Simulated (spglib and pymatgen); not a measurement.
Space group I-42d (No. 122); a = b = 5.7306 Å, c = 30.5211 Å, α = β = γ = 90.00°

| atom | site | symmetry | x | y | z |
|---|---|---|---|---|---|
| Cs | 8d | .2. | 0.2696 | 0.2500 | 0.1250 |
| V | 16e | 1 | 0.1471 | 0.7126 | 0.0240 |
| O | 4a | -4.. | 0.0000 | 0.0000 | 0.0000 |
| O | 16e | 1 | 0.2329 | 0.2769 | 0.3249 |
| O | 16e | 1 | 0.1811 | 0.1202 | 0.2328 |

**Question.** Compute the powder pattern for Ag Kα radiation (λ = 0.560885 Å).

**Answer.** Simulated powder pattern, Ag Kα, λ = 0.560885 Å (kinematic, ideal powder, no thermal factors, no anomalous dispersion; the 30 strongest lines at most, above 1 %, up to 2θ = 30°):

```csv
2θ (°),I/Imax (%),hkl
7.70,12,(105)
8.21,32,(112)
8.43,32,(008)
9.27,4.9,(107)
10.15,100,(116)
11.23,53,(200)
12.00,14,(204)
12.61,8.9,(211)
12.66,4.8,(0 0 12)
13.21,15,(1 1 10)
14.06,18,(208)
15.91,15,(220)
16.47,9.3,(224)
16.80,25,(1 1 14)
16.96,11,(2 0 12)
17.93,15,(312)
18.03,9.0,(228)
18.45,4.3,(307)
18.91,24,(316)
20.39,4.9,(2 2 12)
20.74,14,(3 1 10)
21.18,6.3,(0 0 20)
22.98,6.3,(404)
23.22,13,(3 1 14)
23.30,4.3,(2 2 16)
24.03,12,(2 0 20)
25.64,11,(424)
26.25,5.2,(3 3 10)
26.60,5.1,(2 2 20)
28.80,5.3,(1 1 26)
```

The structure is the DFT-relaxed one (GGA, GGA+U or r2SCAN) of Materials Project entry mp-28948. Worked out with spglib and pymatgen to 0.01 Å.
